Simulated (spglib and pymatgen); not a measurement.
Space group Pnma (No. 62); a = 7.0785 Å, b = 9.6417 Å, c = 6.6070 Å, α = 90.00°, β = 90.00°, γ = 90.00°

```json
[
 {"atom": "Eu", "site": "4c", "symmetry": ".m.", "x": "0.0892", "y": "0.2500", "z": "0.0311"},
 {"atom": "Hf", "site": "4b", "symmetry": "-1", "x": "0.0000", "y": "0.0000", "z": "0.5000"},
 {"atom": "S", "site": "4c", "symmetry": ".m.", "x": "0.0213", "y": "0.7500", "z": "0.3937"},
 {"atom": "S", "site": "8d", "symmetry": "1", "x": "0.3066", "y": "0.0530", "z": "0.3138"}
]
```

**Question.** Do the factor-group analysis of the Γ-point phonons.

**Answer.** Point group mmm, 20 atoms in the primitive cell, 60 modes. Γ = 7Ag + 5B1g + 7B2g + 5B3g + 8Au + 10B1u + 8B2u + 10B3u. Acoustic: B1u + B2u + B3u. IR active: 9B1u + 7B2u + 9B3u. Raman active: 7Ag + 5B1g + 7B2g + 5B3g. Silent: 8Au. (Labels as in phonopy's character tables, standard setting.)

Structure: Materials Project mp-1190059, relaxed with DFT. Worked out with spglib and pymatgen to 0.01 Å.
